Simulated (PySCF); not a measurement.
Gas-phase reaction: 2 InCl3 + O = In2O + 6 Cl

Computed with PySCF and rigid-rotor harmonic-oscillator thermochemistry at 1 bar. † marks an energy on the PBE0/def2-TZVP geometry and frequencies. CCSD(T) freezes the core. Open shells (unrestricted): O (multiplicity 3), Cl (multiplicity 2); the rest are closed-shell singlets. Spin-orbit splitting is ignored; it lowers the true energy and changes the entropy of O, Cl. In: scalar-relativistic def2 core potential, no spin-orbit coupling. CCSD(T) isn't extrapolated to the basis-set limit. Warning, large T1 diagnostic: In2O (CCSD(T)/def2-TZVPP†).

```tsv
level	ΔH°(298 K), kJ
CCSD(T)/def2-SVP†	1098
CCSD(T)/def2-TZVPP†	?
M06-2X/def2-TZVP†	1248
PBE/def2-TZVP†	?
r2SCAN/def2-TZVP†	1227
```

Q: Fill in the missing entries.

A: 
- CCSD(T)/def2-TZVPP†, ΔH°(298 K), kJ: 1153
- PBE/def2-TZVP†, ΔH°(298 K), kJ: 1172
